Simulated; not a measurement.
Someone proposes this structure and relaxes it. Sb(Me)3, multiplicity 5.

```xyz
13

Sb     0.0334     0.0572     1.1906
C      0.1722    -1.8274     0.0952
H      0.8378    -2.5135     0.6243
H      0.6241    -1.5939    -0.9204
H     -0.8167    -2.2864    -0.0377
C      1.4806     1.0636     0.0486
H      2.4436     0.7165     0.2536
H      1.4747     2.1691     0.2864
H      1.2435     0.9301    -1.0284
C     -1.6349     0.7595     0.0413
H     -2.5748     0.1931     0.2800
H     -1.4461     0.5747    -1.0078
H     -1.8374     1.7573     0.1744
```
Charge 0, spin multiplicity 5.

Q: What does the optimisation end at, by PBE0/def2-TZVP with def2 ECPs, unrestricted as run?

A: After 41 energy evaluations the energy has fallen by 134.8 kcal/mol and it ends as a complex of CH3Sb + CH3 + CH3 (closest contact H9···H11 2.9 Å). Against the intended bonding: No longer counted as bonds: Sb1–C2 (2.18 → 4.68 Å), Sb1–C10 (2.14 → 4.74 Å). The end point (C1): first-order saddle, 44i cm⁻¹ (smaller imaginary values count as noise). The lowest imaginary mode moves mainly H12, H11, H13.
Followed downhill from there, the structure relaxes by a further 0.23 kcal/mol and now the bonds are those of the previous point (now against before: another conformation or arrangement). The end point (C1): very flat minimum (lowest mode 4 cm⁻¹; its symmetry is not resolved).

Final geometry:
```xyz
13

Sb     1.6533     0.6140     2.4687
C     -0.0166    -2.5715    -0.5412
H      0.3604    -2.1275     0.3694
H      0.5786    -2.5449    -1.4423
H     -0.9735    -3.0732    -0.5412
C      1.7162     1.5079     0.5004
H      2.3675     0.9226    -0.1500
H      2.1001     2.5264     0.5698
H      0.7094     1.5283     0.0794
C     -2.1187     0.8056    -0.3285
H     -2.3366     1.0268     0.7065
H     -1.5971    -0.1055    -0.5880
H     -2.4468     1.4826    -1.1039
```

At this level the state lies 113.9 kcal/mol above the end found at multiplicity 1. At the end point <S²> = 6.02. Spin–orbit coupling is left out, which matters for heavy atoms. Which piece holds the spin is not read from the run. At the end point: Distances between the pieces and their soft modes are only loosely converged. Bonds are judged by distance (1.2 times the sum of covalent radii, 1.32 for bridging hydrogen, 1.5 where pieces are held stiffly; atoms across a flat four-ring of two O, N, S or halogen bridges, and doubly bridged s-block atoms, are not joined).
